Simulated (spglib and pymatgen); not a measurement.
# Lu₄CdPd: one structure

```
CELL_PARAMETERS angstrom
      0.00000     6.65788     6.65788
      6.65788     0.00000     6.65788
      6.65788     6.65788     0.00000
ATOMIC_POSITIONS crystal
  Lu 0.35502 0.35502 0.35502
  Lu 0.93494 0.35502 0.35502
  Lu 0.35502 0.93494 0.35502
  Lu 0.35502 0.35502 0.93494
  Lu 0.18923 0.18923 0.81077
  Lu 0.81077 0.18923 0.18923
  Lu 0.81077 0.81077 0.18923
  Lu 0.18923 0.81077 0.81077
  Lu 0.81077 0.18923 0.81077
  Lu 0.18923 0.81077 0.18923
  Lu 0.56503 0.56503 0.93497
  Lu 0.93497 0.56503 0.56503
  Lu 0.93497 0.93497 0.56503
  Lu 0.56503 0.93497 0.93497
  Lu 0.93497 0.56503 0.93497
  Lu 0.56503 0.93497 0.56503
  Cd 0.58241 0.58241 0.58241
  Cd 0.25277 0.58241 0.58241
  Cd 0.58241 0.25277 0.58241
  Cd 0.58241 0.58241 0.25277
  Pd 0.14511 0.14511 0.14511
  Pd 0.56467 0.14511 0.14511
  Pd 0.14511 0.56467 0.14511
  Pd 0.14511 0.14511 0.56467
```

Task: Give the reciprocal lattice vectors (with 2π) and the volume of the Brillouin zone.

Result: rows in 1/Å:
```
-0.4719   0.4719   0.4719
 0.4719  -0.4719   0.4719
 0.4719   0.4719  -0.4719
```

Zone volume 0.4202 Å⁻³.

Task: How many irreducible k-points remain of a Γ-centred 4×4×4 mesh, with time reversal?

Result: 8 of 64.

Coordinates from mp-1210768 of the Materials Project (computed, not measured). Worked out with spglib and pymatgen to 0.01 Å.
